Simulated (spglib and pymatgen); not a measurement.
## GdInIr: a form to analyse

A powder of GdInIr is hexagonal.

Simulated powder pattern, Mo Kα, λ = 0.71073 Å (kinematic, ideal powder, no thermal factors, no anomalous dispersion; the 18 strongest lines at most, above 1 %, up to 2θ = 45°):

```tsv
2θ (°)	I/Imax (%)
10.90	15
11.96	9.5
14.93	76
16.21	100
16.68	33
18.93	46
19.57	41
20.42	29
21.90	9.5
25.02	12
26.48	18
27.98	31
29.10	12
29.53	38
33.42	13
33.49	12
35.81	12
41.89	12
```

Problem. What lattice and cell parameters give these lines?

Solution. Centring P, a = b = 7.485 Å, c = 4.010 Å, α = β = 90.00°, γ = 120.00°. Lines: 10.90° (1 1 -2 0), 11.96° (1 0 -1 1), 14.93° (1 1 -2 1), 16.21° (2 0 -2 1), 16.68° (2 1 -3 0), 18.93° (3 0 -3 0), 19.57° (2 1 -3 1), 20.42° (0002), 21.90° (2 2 -4 0), 25.02° (3 1 -4 1), 26.48° (2 1 -3 2), 27.98° (3 0 -3 2), 29.10° (4 1 -5 0), 29.53° (3 2 -5 1), 33.42° (2 0 -2 3), 33.49° (5 0 -5 1), 35.81° (4 1 -5 2), 41.89° (3 2 -5 3). The structure behind the pattern has space group P-62m (No. 189); the lines alone need not fix it.

Coordinates from mp-19745 of the Materials Project (computed, not measured). By spglib and pymatgen, symprec 0.01 Å.
